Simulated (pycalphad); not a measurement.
CALPHAD calculation (pycalphad, COST 507 light-alloy database (1999)), 1 atm. The database dates from 1999; later assessments differ in places, in temperatures and in the compounds included. Kinetics are ignored, which matters at the lower temperatures.

## Al-13.38Cu-11.05Mg (at.%): equilibrium cooling sequence

```csv
T (K),phases above,phases below
792.5,liquid,fcc + liquid
778.1,fcc + liquid,fcc + liquid + SPHASE
776.0,fcc + liquid + SPHASE,ALCU_THETA + fcc + SPHASE
```

Changes were sought between steps of 40 K, so a narrower field can be missed.

Database names, with the compositions (at.%) that they take in these runs: SPHASE: Al 50 Cu 25 Mg 25; ALCU_THETA: Al 67 Cu 32.
